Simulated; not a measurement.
# Lattice dynamics of SrCl (built on the sites of a database entry of CaCl), part 2 of 2

How does SrCl (built on the sites of a database entry of CaCl) vibrate, and is this structure a minimum?

DFT PBEsol, scalar-relativistic, plane waves, PAW.

So far. Step 4 (Relaxing to small forces for the phonons): The largest force component left is 0.26 meV/Å and the pressure is 0.002 GPa, within the tolerances set. The cell now holds 30.65 Å³/atom. The relaxed cell has a = 3.998, c = 7.672 Å (conventional setting).

The structure was built from a prototype and need not be the compound's stable phase.

### Step 5. Linear response at the zone centre

The zone centre comes first: it holds the modes that light can see, as far as symmetry allows. No field response is asked, since the mesh shows no gap.

Contents of input.yaml:

```yaml
crystal:
  lattice:
    - [3.9978161648, 0.0, 0.0]
    - [0.0, 3.9978161648, 0.0]
    - [0.0, 0.0, 7.671564419]
  atoms:
    - { symbol: Sr, position: [0.0, 0.5, 0.2244345744] }
    - { symbol: Sr, position: [0.5, 0.0, 0.7755654256] }
    - { symbol: Cl, position: [0.0, 0.5, 0.6285641489] }
    - { symbol: Cl, position: [0.5, 0.0, 0.3714358511] }
kpoints:
  mp_grid: { grid: [10, 10, 6] }
hamiltonian:
  xc: pbesol
scf:
  occupations: { method: methfessel_paxton, width: 0.15 }
output:
  eigenvalues: true
phonons:
  method: dfpt
```

The run is started by

```sh
dft run input.yaml --threads 8 --pin off --max-ram 14336MiB --backend cpu --events-out ev --progress --plain --runs-dir out
```

Numbers of over 12 decimals in the logs are rounded to 6 here.

The program printed:

```text
zone centre: on kpoints.mp_grid the ground state, and the responses unless they are solved on pairs of k-points, stand on 144 of the mesh's 600 k-points, reduced under 4 symmetry operations, with k and −k counted as one. Each operation leaves every solved displacement unchanged or reverses it
[...]
Crystal: 4 atoms, lattice volume = 122.611 Å³
Basis set: ecut = 420 eV, 2417 PW (Γ), exchange–correlation on 60×60×108 points (8 copies of the dense FFT grid, shifted against one another)
Bands: 21, of which v1, the nominal top of the filled ones, is band 17 counted from 1 (16 counted from 0)
Symmetry: 16 space group operations
k-points: 144 of 600 (irreducible under 4 space group operations, time reversal used)
[...]
SCF iter   1: F=—  HF=-9113.144099 eV  |F-HF|=—  |Δ(HF+E_count)|=         —  Δρ=4.49e-3  dr2=8.65e-2  ethr=1.77e-3  ⟨swp⟩=9.9  Hψ=19438  notcnv=0
[...]
SCF iter  11: F=-9113.123367 eV  HF=-9113.123367 eV  |F-HF|=1.82e-12  |Δ(HF+E_count)|=  1.27e-11  S|Δr|=    0.00e0  Δρ=4.09e-8  dr2=2.47e-12  ethr=1.00e-12  ⟨swp⟩=8.3  Hψ=18272  notcnv=0
SCF 1 converged in 11 iterations: F = -9113.123367 eV  dr2 = 2.47e-12
[...]
DFPT response loops at Γ: preconditioner auto → Kerker (q_TF=auto, 2.203 Å⁻¹) (partly filled bands, converged f_vac=0.000); β = 1.00, the filter's whole step (`scf.mixing.beta` (0.50) is not read by the response loops under this deck's `scf.mixing.preconditioner`; to damp them name `kerker` or `kerker_dos`, under which they read `scf.mixing.beta`, and type it under 1.00, their step now; both keys bind the ground state too); Broyden in place of MSR1
SCF converged after 11 iterations
[...]
Free energy (F): -9113.123367 eV
[...]
Internal energy: -9113.122886 eV  (E = F + TS)
E sigma→0 (E₀):  -9113.123247 eV
Entropy (-TS):   -0.000481 eV (-0.120 meV/atom)
Fermi energy:    7.734032 eV
[...]
--- Band table (eV; the first three rows and the last of 144) ---
  k-point 0: bands = [... 13 lower, 2.0476, 2.6594, 2.6594, 5.7528, 7.4277, 8.2555, 9.0383, 10.2261]
  k-point 1: bands = [... 13 lower, 1.9915, 2.6602, 2.6602, 5.9195, 7.4701, 8.1833, 8.9409, 10.1665]
  k-point 2: bands = [... 13 lower, 1.8848, 2.6617, 2.6617, 6.2997, 7.5906, 8.0061, 8.6179, 10.2846]
  k-point 143: bands = [... 13 lower, 1.7043, 2.1890, 2.1890, 8.4397, 8.4397, 9.8158, 9.8158, 11.1121]
--- Phonons (Γ-DFPT): 4 representative perturbations + reference, on 144 of 600 k-points (Σ response iterations 12) ---
  k mesh reduced under 4 symmetry operations, with k and −k counted as one. Each operation leaves every solved displacement unchanged or reverses it
  ASR residual: 2.408e-5 → 0.000e0 eV/Å²; symmetrization residual: 3.202e-6 eV/Å²
  ASR residual per site (eV/Å²): 2.41e-5 2.41e-5 1.39e-5 1.39e-5
  Γ frequencies (cm⁻¹): 0.00 0.00 0.00 61.68 61.68 107.39 120.82 128.61 128.61 167.32 167.32 170.19
  non-analytic LO–TO correction: not included (Born effective charges unavailable; polar crystals: no LO–TO splitting at Γ)
```

Run time: 22 s. Hardware: 8 threads of Arm Neoverse V2, shared host; peak memory 1.5 GiB; 2.6 min of CPU time.

The column dr2 measures how far the density is from self-consistency, as an energy; F and HF (Harris–Foulkes) agree once it is small.

This step gave:

* sum-rule residual before enforcement: 2.41e-5 eV/Å²
* point group: 4/mmm
* highest optical mode at the zone centre (no LO-TO term): 170.2 cm⁻¹
* lowest optical zone-centre mode: 61.68 cm⁻¹

Patterns of degenerate modes are one choice out of their space. Modes at Γ, with each element's share of the kinetic energy:

```csv
mode,frequency (cm⁻¹),symmetry,Sr %,Cl %
1,0.0,acoustic,71,29
2,0.0,acoustic,71,29
3,0.0,acoustic,71,29
4,61.7,Eg,90,10
5,61.7,Eg,90,10
6,107.4,A1g,95,5
7,120.8,A2u,29,71
8,128.6,Eu,29,71
9,128.6,Eu,29,71
10,167.3,Eg,10,90
11,167.3,Eg,10,90
12,170.2,A1g,5,95
```

Displacements in mode 4 (61.7 cm⁻¹), the largest set to 1:
```
Sr1  0.18  1.00  0.00
Sr2 -0.18 -1.00  0.00
Cl3 -0.09 -0.51  0.00
Cl4  0.09  0.51  0.00
```

Displacements in mode 6 (107.4 cm⁻¹), the largest set to 1:
```
Sr1  0.00  0.00 -1.00
Sr2  0.00  0.00  1.00
Cl3  0.00  0.00  0.34
Cl4  0.00  0.00 -0.34
```

Before it was imposed, the acoustic sum rule was missed by 2.4e-5 eV/Å². Small misses are needed for a sound result but don't prove that mesh and cutoff are converged. The lowest optical mode is real, 61.7 cm⁻¹.

### Step 6. The dispersion

The mesh has a single point along some directions, so zone-edge points there are not solved. Linear response on a 2×2×1 q mesh gives force constants as far as a supercell of that size would.

Edit input.yaml of step 5 so:

```diff
@@ -20 +20,9 @@
   method: dfpt
+  qmesh: [2, 2, 1]
+  temperatures: { t_max: 1000, t_step: 50 }
+  qpath:
+    path:
+      - [[0.0, 0.0, 0.0], [0.0, 0.5, 0.0], [0.5, 0.5, 0.0], [0.0, 0.0, 0.0], [0.0, 0.0, 0.5], [0.0, 0.5, 0.5], [0.5, 0.5, 0.5], [0.0, 0.0, 0.5]]
+      - [[0.0, 0.5, 0.0], [0.0, 0.5, 0.5]]
+      - [[0.5, 0.5, 0.0], [0.5, 0.5, 0.5]]
+    npoints: 10
```

The program printed:

```text
[...]
Crystal: 4 atoms, lattice volume = 122.611 Å³
Basis set: ecut = 420 eV, 2417 PW (Γ), exchange–correlation on 60×60×108 points (8 copies of the dense FFT grid, shifted against one another)
Bands: 21, of which v1, the nominal top of the filled ones, is band 17 counted from 1 (16 counted from 0)
Symmetry: 16 space group operations
k-points: 84 of 600
[...]
SCF iter   1: F=—  HF=-9113.144089 eV  |F-HF|=—  |Δ(HF+E_count)|=         —  Δρ=4.49e-3  dr2=8.63e-2  ethr=1.77e-3  ⟨swp⟩=10.0  Hψ=11382  notcnv=0
[...]
SCF iter  11: F=-9113.123367 eV  HF=-9113.123367 eV  |F-HF|=0.00e0  |Δ(HF+E_count)|=  1.46e-11  S|Δr|=    0.00e0  Δρ=4.10e-8  dr2=2.48e-12  ethr=1.00e-12  ⟨swp⟩=8.4  Hψ=10703  notcnv=0
SCF 1 converged in 11 iterations: F = -9113.123367 eV  dr2 = 2.48e-12
[...]
phonons: the bands overlap, so this run is a metal and interpolates without the dipole-dipole term. If the crystal is really an insulator or semiconductor, its LO-TO splitting is missing
NSCF: frozen V_eff on 84 k-points
WARN: eigensolver did not converge in 13 slots of this pass, the one above among them; of largest residual over every band (k=47): 1 band(s) unlocked (lowest unlocked band 20, counted from 0; max residual 7.15e-4 eV among the unlocked bands, 7.15e-4 eV over every band); of lowest unlocked band (k=7): band 20
[...]
DFPT response loops at q = (0, 0, 0) (fractional): preconditioner auto → Kerker (q_TF=auto, 2.203 Å⁻¹) (partly filled bands, converged f_vac=0.000); β = 1.00, the filter's whole step (`scf.mixing.beta` (0.50) is not read by the response loops under this deck's `scf.mixing.preconditioner`; to damp them name `kerker` or `kerker_dos`, under which they read `scf.mixing.beta`, and type it under 1.00, their step now; both keys bind the ground state too); Broyden in place of MSR1
[...]
SCF converged after 11 iterations
[...]
Free energy (F): -9113.123367 eV
[...]
Internal energy: -9113.122886 eV  (E = F + TS)
E sigma→0 (E₀):  -9113.123247 eV
Entropy (-TS):   -0.000481 eV (-0.120 meV/atom)
Fermi energy:    7.734032 eV
[...]
--- Band table (eV; the first three rows and the last of 84) ---
  k-point 0: bands = [... 13 lower, 2.0476, 2.6594, 2.6594, 5.7528, 7.4277, 8.2555, 9.0383, 10.2261]
  k-point 1: bands = [... 13 lower, 1.9915, 2.6602, 2.6602, 5.9195, 7.4701, 8.1833, 8.9409, 10.1665]
  k-point 2: bands = [... 13 lower, 1.8848, 2.6617, 2.6617, 6.2997, 7.5906, 8.0061, 8.6179, 10.2846]
  k-point 83: bands = [... 13 lower, 1.7043, 2.1890, 2.1890, 8.4397, 8.4397, 9.8158, 9.8158, 11.1121]
--- Phonons (Γ-DFPT): 4 representative perturbations + reference (Σ response iterations 12) ---
  ASR residual: 2.440e-5 → 0.000e0 eV/Å²; symmetrization residual: 1.885e-6 eV/Å²
  ASR residual per site (eV/Å²): 2.44e-5 2.44e-5 1.73e-5 1.73e-5
[...]
--- Phonons (arbitrary-q DFPT): 3 irreducible q on the 2×2×1 mesh ---
  q = [0.0000, 0.0000, 0.0000] (star 1, of the zone-centre solve; hermiticity 1.42e-6, symmetrization 1.11e-12): -0.00 -0.00 0.00 61.68 61.68 107.39 120.82 128.61 128.61 167.32 167.32 170.19
  q = [0.0000, -0.5000, 0.0000] (star 2, 6 solved perturbations on 144 of 600 k-point pairs; hermiticity 1.20e-6, symmetrization 2.50e-14): 62.78 62.78 66.12 66.12 105.32 105.32 130.96 130.96 136.29 136.29 175.70 175.70
  q = [-0.5000, -0.5000, 0.0000] (star 1, 4 solved perturbations in 456 linear systems a pass and spin channel, the states on 144 of 600 k-point pairs; hermiticity 4.35e-7, symmetrization 2.92e-13): 73.18 73.18 93.33 93.33 101.40 101.40 133.91 133.91 145.28 145.28 175.01 175.01
  sum rule: each row above includes the acoustic sum rule's correction from the zone centre's row sums; it moved no ω² by more than (0.36 cm⁻¹)²
  mesh force constants: q→R imaginary residual 1.26e-17; ASR residual 2.440e-5 → 0.000e0 eV/Å²; symmetrization residual 2.665e-15 eV/Å²
  interpolated dispersion: 93 rows × 12 modes
  density of states and harmonic sums: on the 16×16×8 q-mesh, interpolated from the force constants of a 2×2×1 supercell (no non-analytic term)
  largest difference from the sums on the solved wave vectors: F 1.79e-1 eV, S 2.41e-4 and C_V 6.13e-5 eV/K
  zero-point energy: 0.083202 eV/cell   skipped modes (ω ≤ 0): 14, of them read as no rigid motion or as one in doubt: 11 (3.711e-2 modes/cell left out, lowest -17.87 cm⁻¹)   left out of the sums: 3.21e-3 of the cell's modes: C_V's classical limit lies that fraction below 3 k_B per atom; for a crystal, a wire or a layer, F and S can be off by more, and a phonons.interpolated_qmesh denser along its periods is the remedy for the sampling
```

Elapsed: 57 s, on 8 threads; peak memory 1.3 GiB; 7.2 min of CPU time.

This step gave:

```yaml
sum_rule_residual_before_enforcement: 2.44e-5 eV/Å²
lowest_mode_on_the_q_mesh_acoustic_modes_at_gamma_apart: 61.68 cm⁻¹
highest_frequency_at_a_solved_wavevector_no_lo_to_term_at_gamma: 175.7 cm⁻¹
```

Frequencies (cm⁻¹) solved at each irreducible wavevector; negative means imaginary. Frequencies by wavevector, by row:

```
q in reciprocal lattice units  star  mode 1  mode 2  mode 3  mode 4  mode 10  mode 11  mode 12
                        0 0 0     1       0       0       0    61.7    167.3    167.3    170.2
                     0 -0.5 0     2    62.8    62.8    66.1    66.1    136.3    175.7    175.7
                  -0.5 -0.5 0     1    73.2    73.2    93.3    93.3    145.3      175      175
```

Symmetry leaves 3 wavevectors to solve. The lowest mode among them, the acoustic zeros apart, lies at Γ and is real, 61.7 cm⁻¹.

### Step 7. Another isotope, element Cl, natural mass 35.45 amu

An isotope changes the mass and not the force constants, so no new electronic calculation is needed; the shifts show which modes move this element.

The same force constants with the mass of Cl changed from 35.450 to 36.966 u (phonopy, no LO-TO term). Both lists are sorted by frequency; levels can cross, so a row need not hold one and the same mode. Modes under 3 cm⁻¹ are left out. Isotope shifts, by row:

```csv
q,rank,natural mass (cm⁻¹),changed mass (cm⁻¹)
0 0 0,4,61.68,61.55
0 0 0,5,61.68,61.55
0 0 0,6,107.4,107.3
0 0 0,7,120.8,119
0 0 0,8,128.6,126.7
0 0 0,9,128.6,126.7
0 0 0,10,167.3,164.2
0 0 0,11,167.3,164.2
0 0 0,12,170.2,166.8
0 -0.5 0,1,62.78,62.78
0 -0.5 0,2,62.78,62.78
0 -0.5 0,3,66.12,66.02
0 -0.5 0,4,66.12,66.02
0 -0.5 0,5,105.3,104
0 -0.5 0,6,105.3,104
0 -0.5 0,7,131,129.7
0 -0.5 0,8,131,129.7
0 -0.5 0,9,136.3,133.5
0 -0.5 0,10,136.3,133.5
0 -0.5 0,11,175.7,172.5
0 -0.5 0,12,175.7,172.5
-0.5 -0.5 0,1,73.18,73.12
-0.5 -0.5 0,2,73.18,73.12
-0.5 -0.5 0,3,93.33,92.53
-0.5 -0.5 0,4,93.33,92.53
-0.5 -0.5 0,5,101.4,101.3
-0.5 -0.5 0,6,101.4,101.3
-0.5 -0.5 0,7,133.9,132.3
-0.5 -0.5 0,8,133.9,132.3
-0.5 -0.5 0,9,145.3,142.4
-0.5 -0.5 0,10,145.3,142.4
-0.5 -0.5 0,11,175,171.6
-0.5 -0.5 0,12,175,171.6
```

A mode of this element alone would shift by -2.07 %. The highest zone-centre frequency without the field goes from 170.2 to 166.8 cm⁻¹ (-2.0 %). The product of the frequency ratios over all optical modes at Γ is 0.898; the product rule, (m/m′)^(3k/2) (M′/M)^(3/2) with k = 2 such atoms and M the mass of the cell, gives 0.898.

### Step 8. Another isotope, element Sr, natural mass 87.62 amu

The same for Sr, from 87.62 to 85.91 u.

The same force constants with the mass of Sr changed from 87.620 to 85.909 u (phonopy, no LO-TO term). Both lists are sorted by frequency; levels can cross, so a row need not hold one and the same mode. Modes under 3 cm⁻¹ are left out. Isotope shifts, by row:

```csv
q,rank,natural mass (cm⁻¹),changed mass (cm⁻¹)
0 0 0,4,61.68,62.23
0 0 0,5,61.68,62.23
0 0 0,6,107.4,108.4
0 0 0,7,120.8,121.2
0 0 0,8,128.6,129
0 0 0,9,128.6,129
0 0 0,10,167.3,167.5
0 0 0,11,167.3,167.5
0 0 0,12,170.2,170.3
0 -0.5 0,1,62.78,63.4
0 -0.5 0,2,62.78,63.4
0 -0.5 0,3,66.12,66.73
0 -0.5 0,4,66.12,66.73
0 -0.5 0,5,105.3,105.8
0 -0.5 0,6,105.3,105.8
0 -0.5 0,7,131,131.6
0 -0.5 0,8,131,131.6
0 -0.5 0,9,136.3,136.3
0 -0.5 0,10,136.3,136.3
0 -0.5 0,11,175.7,175.9
0 -0.5 0,12,175.7,175.9
-0.5 -0.5 0,1,73.18,73.88
-0.5 -0.5 0,2,73.18,73.88
-0.5 -0.5 0,3,93.33,93.88
-0.5 -0.5 0,4,93.33,93.88
-0.5 -0.5 0,5,101.4,102.3
-0.5 -0.5 0,6,101.4,102.3
-0.5 -0.5 0,7,133.9,134.4
-0.5 -0.5 0,8,133.9,134.4
-0.5 -0.5 0,9,145.3,145.3
-0.5 -0.5 0,10,145.3,145.3
-0.5 -0.5 0,11,175,175.1
-0.5 -0.5 0,12,175,175.1
```

A mode of this element alone would shift by +0.99 %. The highest zone-centre frequency without the field goes from 170.2 to 170.3 cm⁻¹ (+0.0 %). The product of the frequency ratios over all optical modes at Γ is 1.039; the product rule, (m/m′)^(3k/2) (M′/M)^(3/2) with k = 2 such atoms and M the mass of the cell, gives 1.039.

### Step 9. Outcome

| Property | Result |
| --- | --- |
| space group after relaxation (within 0.01 Å) | P4/nmm |
| volume per atom | 30.7 Å³ |
| electronic character | no gap on this mesh |
| highest optical mode at the zone centre (no LO-TO term) | 170 cm⁻¹ |
| lowest optical zone-centre mode | 61.7 cm⁻¹ |
| lowest mode on the q mesh (acoustic modes at Γ apart) | 61.7 cm⁻¹ |
| imaginary modes on the 2×2×1 q mesh | none |

In words: The structure is a minimum as far as tested: no mode is imaginary at the 3 irreducible wavevectors of the 2×2×1 mesh, and the softest away from the acoustic zeros lies at 62 cm⁻¹. The optical modes at Γ span 62 to 170 cm⁻¹. The highest mode in this list at Γ, 170.2 cm⁻¹, is mostly motion of Cl (95 % of the kinetic energy). The q mesh is too sparse to interpolate, so only the solved wavevectors are given. With no gap, or one that is small against the smearing, the frequencies hang on the k mesh and the smearing, most of all near Kohn anomalies. A phonon run warned that its eigensolver left some bands unconverged in a pass. The starting cell was built on a prototype and not taken from a measurement, so the phase need not exist. These are harmonic frequencies at zero temperature: anharmonic shifts, linewidths and thermal expansion are left out.

[Logs are printed without paths, hosts, clocks, repeated set-up lines and the standing remarks that a program may print on its own settings, such as how far it seeks lower states.]

[Hosts, paths, dates, database ids (printed as entryN), source tags and the programs' standing remarks are cut or masked in the printed files.]
